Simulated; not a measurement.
System: NH₃, net charge 1, doublet state. SMILES: [NH3+]
Structure (B3LYP-D3(BJ)/def2-TZVP minimum search):
```
N
H 1 1.0255
H 1 1.0255 2 120.00
H 1 1.0255 2 120.00 3 -180.00
```
Charge +1, spin multiplicity 2.

Computed values are from the program. Valence correlation only, unless marked. UHF or UKS for open shells. Spin-orbit coupling is left out. Non-relativistic. Basis-set limits of correlation are two-point, X^-3; Hartree-Fock from the larger set.

The vertical ionisation energy (to the singlet) comes out as 23.69 eV at CCSD(T)/CBS(aug-cc-pVTZ,aug-cc-pVQZ). The vertical electron affinity (to the singlet; negative means unbound) comes out as 9.94 eV at CCSD(T)/CBS(aug-cc-pVTZ,aug-cc-pVQZ) and the total energy comes out as -56.1283 Eh at CCSD(T)/CBS(aug-cc-pVTZ,aug-cc-pVQZ). The T1 diagnostic is 0.008 at CCSD/aug-cc-pVQZ.
